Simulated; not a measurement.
System: Au vacancy in MgAu (Pm-3m) (neutral cell). All values below come from PBE, PAW (plane waves to 420 eV).

The input:

Input for a build of the program from before 0.2:
```yaml
crystal:
  lattice:
    - [9.91753275, 0.0, 0.0]
    - [0.0, 9.91753275, 0.0]
    - [0.0, 0.0, 6.6116885]
  atoms:
    - { symbol: Mg, position: [0.1666633, 0.1654258, 0.2579786] }
    - { symbol: Mg, position: [0.1679689, 0.1633833, 0.7517446] }
    - { symbol: Mg, position: [0.1664092, 0.5001162, 0.2498462] }
    - { symbol: Mg, position: [0.1647883, 0.4988063, 0.750162] }
    - { symbol: Mg, position: [0.1558075, 0.8341161, 0.2408822] }
    - { symbol: Mg, position: [0.1627011, 0.8318696, 0.7476201] }
    - { symbol: Mg, position: [0.4981253, 0.1668445, 0.2498046] }
    - { symbol: Mg, position: [0.5005915, 0.1666446, 0.7519283] }
    - { symbol: Mg, position: [0.4997264, 0.5007847, 0.2501124] }
    - { symbol: Mg, position: [0.4988588, 0.4990303, 0.7497275] }
    - { symbol: Mg, position: [0.497964, 0.8332569, 0.2510787] }
    - { symbol: Mg, position: [0.5003209, 0.8338968, 0.7513511] }
    - { symbol: Mg, position: [0.8308606, 0.1669246, 0.2552958] }
    - { symbol: Mg, position: [0.8397577, 0.1604165, 0.7632422] }
    - { symbol: Mg, position: [0.8355122, 0.5003968, 0.2515426] }
    - { symbol: Mg, position: [0.831949, 0.5002103, 0.7516556] }
    - { symbol: Mg, position: [0.8411007, 0.8392076, 0.2533537] }
    - { symbol: Mg, position: [0.8267032, 0.8335993, 0.7541698] }
    - { symbol: Au, position: [-0.0016749, 0.0004171, 0.5009917] }
    - { symbol: Au, position: [0.0005545, 0.3291476, 0.0000071] }
    - { symbol: Au, position: [-0.0009933, 0.3316902, 0.5028322] }
    - { symbol: Au, position: [-0.0015311, 0.6697728, -0.000546] }
    - { symbol: Au, position: [0.0013832, 0.6688348, 0.5015506] }
    - { symbol: Au, position: [0.3276822, -0.000103, 0.0014719] }
    - { symbol: Au, position: [0.3334249, -0.0013405, 0.5023001] }
    - { symbol: Au, position: [0.3313276, 0.3309824, 0.0011379] }
    - { symbol: Au, position: [0.333058, 0.334865, 0.5007124] }
    - { symbol: Au, position: [0.3321373, 0.6668104, -0.0035542] }
    - { symbol: Au, position: [0.3310725, 0.6681991, 0.4997649] }
    - { symbol: Au, position: [0.6710377, -0.0015218, 0.0040615] }
    - { symbol: Au, position: [0.6664872, 0.0015105, 0.4986908] }
    - { symbol: Au, position: [0.6671268, 0.3335244, 0.0007819] }
    - { symbol: Au, position: [0.6690514, 0.3326924, 0.4999682] }
    - { symbol: Au, position: [0.6651048, 0.6685877, 0.0034591] }
    - { symbol: Au, position: [0.6674808, 0.6661206, 0.5008928] }
  symmetry: { detect: false }
basis:
  ecutwfc: 420
  ecutrho_ratio: 4
  xc_grid: 2
kpoints:
  mp_grid: { grid: [2, 2, 3], shift: [0.5, 0.5, 0.5] }
hamiltonian:
  xc: pbe
  dispersion: none
  pseudopotentials: { kind: paw }
scf:
  occupations: { method: fermi_dirac, width: 0.1 }
  n_bands: 291
  lower_state_search: "off"
relax:
  f_tol: 0.025
  max_steps: 70
  adjacent_minimum: "off"
  escape_saddle: false
output:
  forces: true
```

What the program printed (shortened: later set-up and iteration lines, positions, band rows cut):

```
Relaxation: its limit of steps is 70 (relax.max_steps)
WARN dft: RAYON_NUM_THREADS=8 ignored (pool sized by the plan → 8); use --threads N
Pseudopotentials: kind: paw
Pseudopotential: Mg, paw, valence charge 10
Pseudopotential: Au, paw, valence charge 19
Functional definition: PBE
Crystal: 35 atoms, lattice volume = 650.309 Å³
Basis set: ecut = 420 eV, 12707 PW (Γ), exchange–correlation on 144×144×90 points (8 copies of the dense FFT grid, shifted against one another)
Bands: 291, of which v1, the nominal top of the filled ones, is band 252 counted from 1 (251 counted from 0)
Symmetry: 1 space group operations
k-points: 6 of 12 (time reversal used)
Initial density: superposition of atomic densities (neutral atoms: chi_scale 0, normalization atom), corrected by the library's trained network
Initial wavefunctions: pseudopotential atomic-orbital guess
Eigensolver: davidson
Functional: x = pbe(κ = 0.804, μ = 0.2195149727645171), c = pbe(β = 0.06672455060314922)
SCF iter   1: F=—  HF=-258188.066641 eV  |F-HF|=—  |Δ(HF+E_count)|=         —  Δρ=1.22e-3  dr2=2.30e-2  ethr=1.77e-3  ⟨swp⟩=5.0  Hψ=5778  notcnv=0  defer=76
all-band conjugate gradients solve this SCF's bands
preconditioner: auto → Kerker (q_TF=auto, 2.614 Å⁻¹)
SCF iter   2: F=—  HF=-258188.074422 eV  |F-HF|=—  |Δ(HF+E_count)|=   7.78e-3  Δρ=7.43e-4  dr2=1.04e-2  ethr=4.58e-6  ⟨swp⟩=2.0  Hψ=2610  notcnv=0  defer=85
SCF iter   3: F=—  HF=-258188.073565 eV  |F-HF|=—  |Δ(HF+E_count)|=   8.57e-4  Δρ=2.51e-4  dr2=1.49e-3  ethr=2.07e-6  ⟨swp⟩=2.0  Hψ=1706  notcnv=0  defer=85
SCF iter   4: F=—  HF=-258188.073262 eV  |F-HF|=—  |Δ(HF+E_count)|=   3.03e-4  Δρ=1.14e-4  dr2=1.41e-4  ethr=2.97e-7  ⟨swp⟩=2.0  Hψ=2294  notcnv=0  defer=85
SCF iter   5: F=—  HF=-258188.073252 eV  |F-HF|=—  |Δ(HF+E_count)|=   9.44e-6  Δρ=3.50e-5  dr2=2.78e-5  ethr=2.80e-8  ⟨swp⟩=2.0  Hψ=3140  notcnv=0  defer=85
SCF iter   6: F=-258188.073247 eV  HF=-258188.073251 eV  |F-HF|=4.23e-6  |Δ(HF+E_count)|=   1.27e-6  Δρ=1.70e-5  dr2=8.10e-6  ethr=3.11e-9  ⟨swp⟩=3.0  Hψ=4805  notcnv=0
SCF 1 converged in 6 iterations: F = -258188.073247 eV  dr2 = 8.10e-6
relax step   1: F+E_penalty+E_count = -258188.07324693 eV  Δ(F+E_penalty+E_count) = +0.000e0 eV  max|allowed force component| = 3.480e-1 eV/Å  Δτ_max = 0.0000 Å  (6 SCF iters, dr2 threshold 1.56e-5 eV, accepted)
density extrapolation: transplant  |δρ|_rms = 5.749e-2 e/Å³  SAD shift = 3.079e-1 e/Å³
SCF 2 converged in 7 iterations: F = -258188.164618 eV  dr2 = 5.36e-6
relax step   2: F+E_penalty+E_count = -258188.16461767 eV  Δ(F+E_penalty+E_count) = -9.137e-2 eV  max|allowed force component| = 1.445e-1 eV/Å  Δτ_max = 0.1239 Å  (7 SCF iters, dr2 threshold 7.57e-6 eV, accepted)
density extrapolation: transplant  |δρ|_rms = 5.752e-2 e/Å³  SAD shift = 7.704e-2 e/Å³
SCF 3 converged in 7 iterations: F = -258188.176947 eV  dr2 = 3.35e-7
relax step   3: F+E_penalty+E_count = -258188.17694703 eV  Δ(F+E_penalty+E_count) = -1.233e-2 eV  max|allowed force component| = 4.081e-3 eV/Å  Δτ_max = 0.0355 Å  (7 SCF iters, dr2 threshold 1.31e-6 eV, accepted)
SCF 4 converged in 3 iterations: F = -258188.176947 eV  dr2 = 4.01e-8
relax step   4: F+E_penalty+E_count = -258188.17694718 eV  Δ(F+E_penalty+E_count) = -1.478e-7 eV  max|allowed force component| = 4.013e-3 eV/Å  Δτ_max = 0.0000 Å  (3 SCF iters, accepted)
SCF converged after 3 iterations
Stability not checked (too_few_readings)
Free energy (F): -258188.176947 eV
Harris-Foulkes:  -258188.176947 eV  (|F-HF|=2.12e-8)
Internal energy: -258187.723476 eV  (E = F + TS)
E sigma→0 (E₀):  -258187.950212 eV
Entropy (-TS):   -0.453471 eV (-12.956 meV/atom)
Fermi energy:    12.785683 eV
--- Per-component energies (eV) ---
  E_band       = -11250.999069
  E_kinetic    = 11649.168089
  E_local      = -64378.173051  (includes V_loc(G=0)·N_el)
  E_nonlocal   = 2936.305257
  E_hartree    = 25274.755890
  E_xc         = -4413.694037
  E_vxc        = -5372.483838  (∫ρ·V_xc dr)
  E_paw        = -170261.244596  (= ΣΔE_a)
  E_vpaw       = -6635.368726  (= ΣTr[D̂ρ^β])
  E_aug_tail   = 0.023865  (compensation charges beyond the density's cutoff)
  E_ewald      = -58994.864892
  E_smearing   = -0.453471  (= −TS)
  E_closure    = -0.000000  (closes the sum)
  Σ components = -258188.176947   (vs F -258188.176947, Δ=0.00e0)
  [band-id]    e_kinetic+e_local+e_nonlocal+2·e_hartree+e_vxc+e_vpaw+e_augmentation_tail = -11251.016625   (vs E_band -11250.999069, Δ=-1.76e-2)
--- Forces (eV/Å), atoms counted from 1 ---
  atom   1  Mg     0.00179947    -0.00054914    -0.00040010
  atom   2  Mg    -0.00040217    -0.00050879     0.00066937
  atom   3  Mg     0.00105747     0.00012465    -0.00083841
  atom   4  Mg     0.00067547     0.00016679     0.00026960
  atom   5  Mg    -0.00401367     0.00117030    -0.00110454
  atom   6  Mg    -0.00024530    -0.00065941     0.00105187
  atom   7  Mg     0.00046031    -0.00016241     0.00006100
  atom   8  Mg    -0.00111637     0.00038813     0.00023619
  atom   9  Mg    -0.00000177     0.00095149     0.00287860
  atom  10  Mg    -0.00003340    -0.00093085    -0.00251099
  atom  11  Mg    -0.00007057     0.00017449     0.00057585
  atom  12  Mg     0.00115622    -0.00026437    -0.00049915
  atom  13  Mg    -0.00024132    -0.00210008    -0.00171321
  atom  14  Mg     0.00147807    -0.00122842     0.00134843
  atom  15  Mg    -0.00106827    -0.00059076     0.00088992
  atom  16  Mg    -0.00094582     0.00125771    -0.00067151
  atom  17  Mg     0.00283021     0.00165104    -0.00119734
  atom  18  Mg    -0.00081128     0.00103539     0.00106701
  atom  19  Au     0.00176835     0.00060812     0.00142109
  atom  20  Au    -0.00088299    -0.00045269     0.00152122
  atom  21  Au     0.00019807     0.00040933    -0.00087180
  atom  22  Au    -0.00046150     0.00075384     0.00024194
  atom  23  Au    -0.00111675    -0.00075285    -0.00203634
  atom  24  Au    -0.00141631    -0.00109789     0.00008284
  atom  25  Au    -0.00050179     0.00021910    -0.00026855
  atom  26  Au    -0.00264124    -0.00184924    -0.00007282
  atom  27  Au     0.00029794     0.00059933     0.00013543
  atom  28  Au    -0.00265954     0.00152490    -0.00091286
  atom  29  Au    -0.00003527     0.00012170     0.00028041
  atom  30  Au     0.00126228     0.00073151    -0.00024923
  atom  31  Au     0.00075941     0.00006536     0.00085478
  atom  32  Au     0.00242184    -0.00246108     0.00029174
  atom  33  Au    -0.00092763     0.00035123     0.00033457
  atom  34  Au     0.00315004     0.00184051    -0.00104607
  atom  35  Au     0.00026684    -0.00055612     0.00018869
  max |Σ_I F_I| component: 1.92e-5 eV/Å
--- Band table ---
  band table: none
--- Relaxed structure (4 steps of the walk, 4 accepted, 0 SCFs on fresh bases) ---
  F+E_penalty+E_count = -258188.17694718 eV   max|allowed force component| = 4.013e-3 eV/Å
```
